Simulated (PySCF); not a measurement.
Gas-phase reaction: 2 SiHF + 2 HF = SiH₃F + SiHF₃

Method: PySCF energies plus ideal-gas RRHO corrections (1 bar). † marks an energy on the PBE0/def2-TZVP geometry and frequencies; other levels use their own. CCSD(T) freezes the core. 6-31G* has spherical d functions here. All species are closed-shell singlets. B3LYP is the form with VWN-RPA correlation. SiHF: computed as isolated molecules; such fragments, hydroxides, amides, oligomers or adducts are transient or little studied in the gas. CCSD(T) isn't extrapolated to the basis-set limit; its ΔH°(298 K) is -662.8 kJ in def2-SVP and -695.0 kJ in def2-TZVPP. The harmonic model lacks anharmonicity and excited electronic states, which grow with temperature; levels with a mode under 35 cm⁻¹ are left out.

ΔH° and ΔS° at 298 K: B3LYP/6-31G* -753 kJ, -310 J/K; CCSD(T)/def2-TZVPP† -695 kJ, -309 J/K; M06-2X/def2-TZVP† -724 kJ, -309 J/K.

Question: With the heat capacities included, give log10 K (1 bar) at 600, 800, 1400, 1800, 2500 K from B3LYP/6-31G*, CCSD(T)/def2-TZVPP†, M06-2X/def2-TZVP†.

Answer: 
```json
[
 {"T (K)": "600", "B3LYP/6-31G*": "49.2", "CCSD(T)/def2-TZVPP†": "44.2", "M06-2X/def2-TZVP†": "46.7"},
 {"T (K)": "800", "B3LYP/6-31G*": "32.8", "CCSD(T)/def2-TZVPP†": "29.1", "M06-2X/def2-TZVP†": "31.0"},
 {"T (K)": "1400", "B3LYP/6-31G*": "11.9", "CCSD(T)/def2-TZVPP†": "9.8", "M06-2X/def2-TZVP†": "10.9"},
 {"T (K)": "1800", "B3LYP/6-31G*": "5.8", "CCSD(T)/def2-TZVPP†": "4.2", "M06-2X/def2-TZVP†": "5.0"},
 {"T (K)": "2500", "B3LYP/6-31G*": "-0.1", "CCSD(T)/def2-TZVPP†": "-1.2", "M06-2X/def2-TZVP†": "-0.6"}
]
```
